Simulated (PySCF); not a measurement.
Gas-phase reaction: SiH3I + 2 Si + 4 I2 = 3 SiHI3

Method: PySCF energies plus ideal-gas RRHO corrections (1 bar). The comparison is the NASA 1993 polynomial table, which mixes measured and estimated data. After a fit of one offset per element over all species, the range-separated, M06-2X, PBE0/def2-QZVP and CCSD(T)/def2-TZVPP enthalpies, where run, lie to one side of the table for I2 (+16 kJ/mol): a fault of the table's entry, another state or a shared error of the levels is possible; this was not checked at source. † marks an energy on the PBE0/def2-TZVP geometry and frequencies; other levels use their own. MP2 and CCSD(T) freeze the core. Open shells (unrestricted): Si (multiplicity 3, electronic degeneracy 9); the rest are closed-shell singlets. Spin-orbit splitting is ignored; it lowers the true energy and changes the entropy of Si. I: scalar-relativistic def2 core potential, no spin-orbit coupling. MP2 isn't extrapolated to the basis-set limit; its ΔH°(298 K) is -1412.0 kJ in def2-SVP and -1532.9 kJ in def2-TZVPP. CCSD(T) isn't extrapolated to the basis-set limit; its ΔH°(298 K) is -1314.0 kJ in def2-SVP and -1411.8 kJ in def2-TZVPP. The harmonic model lacks anharmonicity and excited electronic states, which grow with temperature; levels with a mode under 35 cm⁻¹ are left out. Soft modes under 120 cm⁻¹ make the harmonic entropy rough for SiHI3. The table's entry may be an old estimate for SiH3I, SiHI3 (not checked at source).

```json
[
 {"level": "table", "ΔH°(298 K), kJ": "-1371.0", "minus table": "-", "ΔG°(2500 K), kJ": "-109.8"},
 {"level": "BLYP/def2-TZVP†", "ΔH°(298 K), kJ": "-1250.5", "minus table": "120.5", "ΔG°(2500 K), kJ": "-12.2"},
 {"level": "CCSD(T)/def2-SVP†", "ΔH°(298 K), kJ": "-1314.0", "minus table": "57.0", "ΔG°(2500 K), kJ": "-75.6"},
 {"level": "HF/def2-TZVP†", "ΔH°(298 K), kJ": "-1164.6", "minus table": "206.4", "ΔG°(2500 K), kJ": "73.7"},
 {"level": "MP2/def2-SVP†", "ΔH°(298 K), kJ": "-1412.0", "minus table": "-41.0", "ΔG°(2500 K), kJ": "-173.7"},
 {"level": "MP2/def2-TZVPP†", "ΔH°(298 K), kJ": "-1532.9", "minus table": "-161.9", "ΔG°(2500 K), kJ": "-294.6"},
 {"level": "PBE/def2-SVP", "ΔH°(298 K), kJ": "-1392.9", "minus table": "-21.9", "ΔG°(2500 K), kJ": "-161.2"},
 {"level": "PBE/def2-TZVP†", "ΔH°(298 K), kJ": "-1392.8", "minus table": "-21.8", "ΔG°(2500 K), kJ": "-154.5"},
 {"level": "PBE0/def2-SVP†", "ΔH°(298 K), kJ": "-1417.7", "minus table": "-46.7", "ΔG°(2500 K), kJ": "-179.4"},
 {"level": "r2SCAN/def2-TZVP†", "ΔH°(298 K), kJ": "-1462.5", "minus table": "-91.5", "ΔG°(2500 K), kJ": "-224.2"},
 {"level": "ωB97X-V/def2-TZVP†", "ΔH°(298 K), kJ": "-1461.4", "minus table": "-90.4", "ΔG°(2500 K), kJ": "-223.1"}
]
```
